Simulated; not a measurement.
# Worked example: self-consistent single point of FeCo (Pm-3m, 2 atoms in the cell) in the unnamed code

Method of the run: PBE (plane waves, PAW; the unnamed code).

Input as run:

Input for the unnamed code:
```yaml
# FeCo
crystal:
  lattice:
    - [2.83903000, 0.00000000, 0.00000000]
    - [0.00000000, 2.83903000, 0.00000000]
    - [0.00000000, 0.00000000, 2.83903000]
  atoms:
    - { symbol: Fe, position: [0.00000000, 0.00000000, 0.00000000], spin: 4.0 }
    - { symbol: Co, position: [0.50000000, 0.50000000, 0.50000000], spin: 3.0 }
basis:
  ecutwfc: 420.0
kpoints:
  mp_grid: { grid: [9, 9, 9] }
hamiltonian:
  xc: pbe
  pseudopotentials: { kind: paw }
magnetization:
  spin_polarized: true
scf:
  occupations: { method: cold, width: 0.1 }
output:
  forces: true
  eigenvalues: true
  stress: true
```

Output, abridged:

```
WARN dft: RAYON_NUM_THREADS=1 ignored (pool sized by the plan → 1); use --threads N
Pseudopotentials: kind: paw
Pseudopotential: Fe, paw, valence charge 16
Pseudopotential: Co, paw, valence charge 17
Crystal: 2 atoms, lattice volume = 22.883 Å³
Basis set: ecut = 420 eV, 461 PW (Γ), exchange–correlation on 40×40×40 points (8 copies of the dense FFT grid, shifted against one another)
Bands: 24, of which v1, the nominal top of the filled ones, is band 17 counted from 1 (16 counted from 0)
Symmetry: 48 space group operations
Space group: Pm-3m (ITA 221), of the structure as read, at distance tolerance 2.8e-5 Å
Magnetic group: BNS 221.92 (UNI 1594), of the structure as read, at distance tolerance 2.8e-5 Å
k-points: 35 of 729
Initial density: superposition of atomic densities (chi_scale 0.1, normalization cell)
Starting moments: Σ|m| = 7 μB on 2 of 2 sites
Initial wavefunctions: pseudopotential atomic-orbital guess
Eigensolver: davidson
Functional: x = pbe(κ = 0.804, μ = 0.2195149727645171), c = pbe(β = 0.06672455060314922)
SCF iter   1: F=—  HF=-9606.628091 eV  |F-HF|=—  |Δ(HF+E_count)|=         —  Δρ=1.48e-1 (↑1.48e-1 ↓5.80e-2)  dr2=2.14e0  dr2_m=1.85e0  M=4.844 μB ∫|m|=4.936 μB  β_m=0.30  ethr=3.10e-3  ⟨swp⟩=4.9  Hψ=6078  notcnv=0
Mixer restart at iter 1: flushing history
all-band conjugate gradients solve this SCF's bands
preconditioner: auto → none
SCF iter   2: F=—  HF=-9605.863227 eV  |F-HF|=—  |Δ(HF+E_count)|=   7.65e-1  Δρ=7.47e-2 (↑7.47e-2 ↓5.54e-2)  dr2=2.54e-1  dr2_m=8.24e-1  M=4.839 μB ∫|m|=4.961 μB  β_m=0.47  ethr=3.10e-3  ⟨swp⟩=2.5  Hψ=2977  notcnv=0  defer=128
SCF iter   3: F=—  HF=-9606.553261 eV  |F-HF|=—  |Δ(HF+E_count)|=   6.90e-1  Δρ=4.40e-2 (↑4.40e-2 ↓2.74e-2)  dr2=3.58e-1  dr2_m=1.60e-1  M=4.673 μB ∫|m|=4.870 μB  β_m=0.46  ethr=7.68e-4  ⟨swp⟩=2.7  Hψ=3094  notcnv=0  defer=128
SCF iter   4: F=—  HF=-9606.706763 eV  |F-HF|=—  |Δ(HF+E_count)|=   1.54e-1  Δρ=3.84e-2 (↑2.11e-2 ↓3.84e-2)  dr2=4.82e-1  dr2_m=5.70e-2  M=4.596 μB ∫|m|=4.819 μB  β_m=0.37  ethr=7.68e-4  ⟨swp⟩=3.0  Hψ=3451  notcnv=0  defer=125
SCF iter   5: F=—  HF=-9606.751052 eV  |F-HF|=—  |Δ(HF+E_count)|=   4.43e-2  Δρ=1.01e-2 (↑2.92e-3 ↓1.01e-2)  dr2=1.99e-2  dr2_m=4.77e-3  M=4.529 μB ∫|m|=4.792 μB  β_m=0.68  ethr=7.68e-4  ⟨swp⟩=2.4  Hψ=2550  notcnv=0  defer=127
SCF iter   6: F=—  HF=-9606.765094 eV  |F-HF|=—  |Δ(HF+E_count)|=   1.40e-2  Δρ=7.42e-3 (↑4.28e-3 ↓7.42e-3)  dr2=1.61e-2  dr2_m=1.02e-3  M=4.458 μB ∫|m|=4.745 μB  β_m=0.60  ethr=6.03e-5  ⟨swp⟩=2.0  Hψ=3616  notcnv=0  defer=128
SCF iter   7: F=—  HF=-9606.767458 eV  |F-HF|=—  |Δ(HF+E_count)|=   2.36e-3  Δρ=2.08e-3 (↑1.30e-3 ↓2.08e-3)  dr2=1.31e-3  dr2_m=8.06e-5  M=4.477 μB ∫|m|=4.757 μB  β_m=0.80  ethr=4.87e-5  ⟨swp⟩=2.1  Hψ=2541  notcnv=0  defer=128
SCF iter   8: F=—  HF=-9606.767688 eV  |F-HF|=—  |Δ(HF+E_count)|=   2.30e-4  Δρ=4.74e-4 (↑2.51e-4 ↓4.74e-4)  dr2=6.45e-5  dr2_m=5.90e-6  M=4.483 μB ∫|m|=4.761 μB  β_m=0.80  ethr=3.97e-6  ⟨swp⟩=2.2  Hψ=2246  notcnv=0  defer=127
SCF iter   9: F=—  HF=-9606.767692 eV  |F-HF|=—  |Δ(HF+E_count)|=   3.61e-6  Δρ=2.74e-5 (↑2.15e-5 ↓2.74e-5)  dr2=1.08e-7  dr2_m=5.04e-8  M=4.485 μB ∫|m|=4.762 μB  β_m=0.86  ethr=1.96e-7  ⟨swp⟩=2.0  Hψ=2732  notcnv=0  defer=127
SCF iter  10: F=—  HF=-9606.764025 eV  |F-HF|=—  |Δ(HF+E_count)|=         —  Δρ=4.58e-4 (↑3.95e-4 ↓4.58e-4)  dr2=8.09e-6  dr2_m=3.63e-5  M=4.492 μB ∫|m|=4.768 μB  β_m=0.86  ethr=3.28e-10  ⟨swp⟩=2.1  Hψ=2733  notcnv=0  defer=127
Mixer restart at iter 10: flushing history
iteration 10: the input's own smearing fills from here on; a Gaussian of 0.1 eV has filled iterations ahead of it
SCF iter  11: F=—  HF=-9606.764097 eV  |F-HF|=—  |Δ(HF+E_count)|=   7.21e-5  S|Δr|=    0.00e0  Δρ=1.90e-3 (↑5.73e-4 ↓1.90e-3)  dr2=1.21e-3  dr2_m=1.04e-4  M=4.492 μB ∫|m|=4.769 μB  β_m=0.36  ethr=3.28e-10  ⟨swp⟩=3.1  Hψ=3836  notcnv=0  defer=127  recentre
SCF iter  12: F=—  HF=-9606.764052 eV  |F-HF|=—  |Δ(HF+E_count)|=   4.50e-5  S|Δr|=    0.00e0  Δρ=1.14e-3 (↑5.17e-4 ↓1.14e-3)  dr2=4.45e-4  dr2_m=5.01e-5  M=4.493 μB ∫|m|=4.769 μB  β_m=0.08  ethr=3.28e-10  ⟨swp⟩=3.7  Hψ=4016  notcnv=0  defer=127
SCF iter  13: F=—  HF=-9606.764030 eV  |F-HF|=—  |Δ(HF+E_count)|=   2.24e-5  S|Δr|=    0.00e0  Δρ=2.95e-4 (↑2.62e-4 ↓2.95e-4)  dr2=2.35e-6  dr2_m=1.57e-5  M=4.493 μB ∫|m|=4.769 μB  β_m=0.10  ethr=3.28e-10  ⟨swp⟩=3.0  Hψ=3313  notcnv=0  defer=127
SCF iter  14: F=—  HF=-9606.764032 eV  |F-HF|=—  |Δ(HF+E_count)|=   2.20e-6  S|Δr|=    0.00e0  Δρ=1.70e-4 (↑1.70e-4 ↓1.67e-4)  dr2=6.74e-8  dr2_m=5.92e-6  M=4.493 μB ∫|m|=4.770 μB  β_m=0.42  ethr=3.03e-10  ⟨swp⟩=5.9  Hψ=6699  notcnv=0
SCF iter  15: F=—  HF=-9606.764033 eV  |F-HF|=—  |Δ(HF+E_count)|=   1.31e-6  S|Δr|=    0.00e0  Δρ=2.97e-5 (↑1.42e-5 ↓2.97e-5)  dr2=1.52e-7  dr2_m=6.40e-8  M=4.495 μB ∫|m|=4.771 μB  β_m=0.71  ethr=2.04e-10  ⟨swp⟩=5.0  Hψ=6749  notcnv=0
SCF iter  16: F=—  HF=-9606.764033 eV  |F-HF|=—  |Δ(HF+E_count)|=   3.03e-8  S|Δr|=    0.00e0  Δρ=2.86e-5 (↑9.79e-6 ↓2.86e-5)  dr2=2.14e-7  dr2_m=3.38e-8  M=4.495 μB ∫|m|=4.771 μB  β_m=0.80  ethr=2.04e-10  ⟨swp⟩=1.6  Hψ=1785  notcnv=0
SCF iter  17: F=-9606.764033 eV  HF=-9606.764033 eV  |F-HF|=8.57e-9  |Δ(HF+E_count)|=   9.03e-9  S|Δr|=    0.00e0  Δρ=5.60e-6 (↑1.16e-6 ↓5.60e-6)  dr2=9.23e-9  dr2_m=1.08e-9  M=4.495 μB ∫|m|=4.771 μB  ethr=2.04e-10  ⟨swp⟩=2.1  Hψ=4766  notcnv=0
SCF 1 converged in 17 iterations: F = -9606.764033 eV  dr2 = 9.23e-9
Stability not checked (fill_not_monotonic)
SCF converged after 17 iterations
Magnetization: 4.4947 μB (18.7474 up, 14.2526 down)
Absolute magnetization: 4.7719 μB (∫|ρ↑−ρ↓|, with the PAW one-centre terms)
Spin contamination: 0.0830 ħ² per cell (⟨S²⟩ above its minimum at these occupations)
Per-site moments (μB) at R_I (Å): [(2.7820804436257314, 1.0142022421187809), (1.8232091764170366, 1.0142022421187809)]
Free energy (F): -9606.764033 eV
Harris-Foulkes:  -9606.764033 eV  (|F-HF|=8.57e-9)
Internal energy: -9606.762711 eV  (E = F + TS)
E sigma→0 (E₀):  -9606.763593 eV
Entropy (-TS):   -0.001322 eV (-0.661 meV/atom)
Fermi energy:    18.527320 eV
--- Per-component energies (eV) ---
  E_band       = -476.475661
  E_kinetic    = 801.195644
  E_local      = -4984.455732  (includes V_loc(G=0)·N_el)
  E_nonlocal   = 674.617575
  E_hartree    = 2088.349997
  E_xc         = -276.208039
  E_vxc        = -356.049485  (∫ρ·V_xc dr)
  E_paw        = -2882.409416  (= ΣΔE_a)
  E_vpaw       = -788.483988  (= ΣTr[D̂ρ^β])
  E_aug_tail   = 0.000675  (compensation charges beyond the density's cutoff)
  E_ewald      = -5027.853416
  E_smearing   = -0.001322  (= −TS)
  E_closure    = -0.000000  (closes the sum)
  Σ components = -9606.764033   (vs F -9606.764033, Δ=0.00e0)
--- Forces (eV/Å), atoms counted from 1 ---
  atom   1  Fe    -0.00000000    -0.00000000     0.00000000
  atom   2  Co     0.00000000     0.00000000     0.00000000
  max |Σ_I F_I| component: 1.28e-28 eV/Å
--- Stress (GPa, compression-positive) ---
        0.917228      -0.000000       0.000000
       -0.000000       0.917228       0.000000
        0.000000       0.000000       0.917228
  P = ⅓ Tr σ = 0.9172 GPa (9.172 kbar)
  The stress holds the Pulay correction. Without it, at fixed plane waves, as pw.x and ABINIT print it: P = 0.7720 GPa
--- Band table (eV; the first three rows and the last of 70) ---
  k-point 0 ↑: bands = ["-77.9774", "-70.4662", "-41.2162", "-41.2162", "-41.2162", "-36.4680", "-36.4680", "-36.4680", "9.3186", "13.0282", "13.0282", "15.3719", "15.3719", "15.3719", "16.4887", "16.4887", "17.6104", "17.6104", "17.6104", [...]
  k-point 1 ↑: bands = ["-77.9770", "-70.4656", "-41.2205", "-41.2155", "-41.2155", "-36.4757", "-36.4678", "-36.4678", "9.5707", "13.1297", "13.1300", "15.3712", "15.3712", "15.4368", "16.3856", "16.5294", "17.4205", "17.4205", "17.5406", [...]
  k-point 2 ↑: bands = ["-77.9759", "-70.4642", "-41.2315", "-41.2139", "-41.2139", "-36.4951", "-36.4674", "-36.4674", "10.2992", "13.3787", "13.4250", "15.3860", "15.3860", "15.6246", "16.0865", "16.6456", "16.9608", "16.9608", "17.3405", [...]
  k-point 34 ↓: bands = ["-75.7234", "-67.1853", "-39.0594", "-39.0589", "-39.0589", "-33.3355", "-33.3355", "-33.3350", "15.6871", "15.8128", "15.8128", "16.1046", "16.2166", "16.2166", "19.1346", "19.1346", "19.9839", "19.9839", "24.7855", [...]
```

The run converged in 17 iterations.

The starting cell comes from a database of computed structures (which also holds hypothetical and non-ambient phases and stackings), without a prior relaxation at this level. The magnetic order is the one reached from the typed start; others were not searched systematically. The unnamed code's pressure includes its estimate of the finite-basis (Pulay) stress.
